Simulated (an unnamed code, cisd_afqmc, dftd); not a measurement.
Reaction: C5H7N (SMILES N#CC1CCC1) → C5H7N (SMILES c1cc([nH]c1)C)
Each species at its own B3LYP-D3(BJ)/def2-TZVP minimum (unnamed code).

Property: isomerisation energy (enthalpy at 298 K, B3LYP-D3(BJ) rigid-rotor harmonic-oscillator terms), in kcal/mol. Open shells are spin-unrestricted; no spin-orbit coupling. Correlated methods leave the cores frozen. Rows without X2C or -DK are non-relativistic. The Monte Carlo rows (phaseless AFQMC, CISD trial, step 0.005/hartree) carry one-sigma bars that omit the constraint's bias. Outlying blocks are dropped, and bars are widened where a walk drifts. Over all cases where full CI ran beside it in this data, AFQMC minus full CI had a median of +0.1 mEh and passed +0.4 mEh in a tenth of the cases. CBS(X,Y): correlation extrapolated as X^-3, Hartree-Fock from the larger set. A bracket is a step between two methods taken in the basis named. Functionals run without relativity, which enters their misses. 'core' is core correlation in cc-pwCVTZ, 'X2C' scalar relativity in cc-pVTZ-DK, both at CCSD(T).

```tsv
level	program	isomerisation energy (kcal/mol)
HF/cc-pVDZ	unnamed code	-12.5
HF/cc-pVTZ	unnamed code	-13.5
PBE-D3(BJ)/def2-TZVPD	unnamed code + dftd3	-26.1
PBE-D4/def2-TZVPD	unnamed code + dftd4	-26.6
PBE0-D4/def2-TZVPD	unnamed code + dftd4	-26.2
MP2/cc-pVTZ	unnamed code	-20.8
CCSD/CBS(cc-pVTZ,cc-pVQZ)	unnamed code	-17.8
CCSD(T)/cc-pVDZ	unnamed code	-14.1
CCSD(T)/cc-pVQZ	unnamed code	-18.9
CCSD(T)/CBS(cc-pVTZ,cc-pVQZ)	unnamed code	-19.7
CCSD(T)/CBS(cc-pVTZ,cc-pVQZ) + core + X2C	unnamed code	-20.0
AFQMC/CISD/cc-pVTZ	cisd_afqmc	-16.7 ± 0.7
CCSD(T)/CBS(cc-pVTZ,cc-pVQZ) + [AFQMC/CISD - CCSD(T)]/cc-pVTZ + core + X2C	unnamed code + cisd_afqmc	-19.3 ± 0.7
```
